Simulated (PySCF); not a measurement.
Gas-phase reaction: InH + Cl₂ = InCl₂ + H

Method: PySCF energies plus ideal-gas RRHO corrections (1 bar). † marks an energy on the PBE0/def2-TZVP geometry and frequencies; other levels use their own. CCSD(T) freezes the core. Open shells (unrestricted): InCl₂ (multiplicity 2), H (multiplicity 2); the rest are closed-shell singlets. B3LYP is the form with VWN-RPA correlation. In: scalar-relativistic def2 core potential, no spin-orbit coupling. InH, InCl₂: computed as isolated molecules; such fragments, hydroxides, amides, oligomers or adducts are transient or little studied in the gas. CCSD(T) isn't extrapolated to the basis-set limit.

```csv
level,"ΔH°(298 K), kJ"
B3LYP/def2-TZVP†,-106
CCSD(T)/def2-SVP†,(withheld)
HF/def2-TZVP†,(withheld)
M06-2X/def2-TZVP†,-154
PBE0/def2-SVP†,(withheld)
PBE0/def2-TZVP,-134
ωB97M-V/def2-TZVP†,-122
```

**Question.** Some entries are withheld; supply them.

**Answer.** 
- CCSD(T)/def2-SVP†, ΔH°(298 K), kJ: -146
- HF/def2-TZVP†, ΔH°(298 K), kJ: -219
- PBE0/def2-SVP†, ΔH°(298 K), kJ: -155
